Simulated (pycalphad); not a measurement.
CALPHAD calculation (pycalphad, COST 507 light-alloy database (1999)), 1 atm. The database dates from 1999; later assessments differ in places, in temperatures and in the compounds included. Amounts are mole fractions of atoms.

### Question
Give the equilibrium state of Al-21.5Li (at.%) at 600 K.

### Answer
```
T = 600.00 K, P = 101325 Pa, N = 1 mol of atoms
G = -27211 J/mol, H = -131 J/mol, S = 45.13 J/(mol K)  (SER reference)
chemical potentials (J/mol): Al -20288, Li -52486
phase             fraction      x(Al)      x(Li)
FCC_A1              0.6104     0.9460     0.0540
ALLI                0.3896     0.5328     0.4672
```

Database names, with the compositions (at.%) that they take in these runs: ALLI: Al 52-54 Li 46-48. FCC_A1 is fcc.
